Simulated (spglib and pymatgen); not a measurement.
## BaYCuSe₃ in Cmcm

Space group Cmcm (No. 63); a = 4.192 Å, b = 14.145 Å, c = 10.701 Å, α = 90.00°, β = 90.00°, γ = 90.00°

```
atom  site  symmetry       x       y       z
----  ----  --------  ------  ------  ------
Ba      4c       m2m  0.0000  0.2525  0.2500
Y       4a     2/m..  0.0000  0.0000  0.0000
Cu      4c       m2m  0.0000  0.5330  0.2500
Se      8f       m..  0.0000  0.6340  0.0605
Se      4c       m2m  0.0000  0.0686  0.7500
```

### Question
Expand the sites to the full conventional cell.

### Answer
24 atoms, in fractional coordinates:

| atom | x | y | z |
|---|---|---|---|
| Ba | 0.0000 | 0.2525 | 0.2500 |
| Ba | 0.0000 | 0.7475 | 0.7500 |
| Ba | 0.5000 | 0.2475 | 0.7500 |
| Ba | 0.5000 | 0.7525 | 0.2500 |
| Y | 0.0000 | 0.0000 | 0.0000 |
| Y | 0.0000 | 0.0000 | 0.5000 |
| Y | 0.5000 | 0.5000 | 0.0000 |
| Y | 0.5000 | 0.5000 | 0.5000 |
| Cu | 0.0000 | 0.4670 | 0.7500 |
| Cu | 0.0000 | 0.5330 | 0.2500 |
| Cu | 0.5000 | 0.0330 | 0.2500 |
| Cu | 0.5000 | 0.9670 | 0.7500 |
| Se | 0.0000 | 0.3660 | 0.5605 |
| Se | 0.0000 | 0.3660 | 0.9395 |
| Se | 0.0000 | 0.6340 | 0.0605 |
| Se | 0.0000 | 0.6340 | 0.4395 |
| Se | 0.5000 | 0.1340 | 0.0605 |
| Se | 0.5000 | 0.1340 | 0.4395 |
| Se | 0.5000 | 0.8660 | 0.5605 |
| Se | 0.5000 | 0.8660 | 0.9395 |
| Se | 0.0000 | 0.0686 | 0.7500 |
| Se | 0.0000 | 0.9314 | 0.2500 |
| Se | 0.5000 | 0.4314 | 0.2500 |
| Se | 0.5000 | 0.5686 | 0.7500 |

Coordinates from mp-1101801 of the Materials Project (computed, not measured). Analysis: spglib and pymatgen, 0.01 Å.
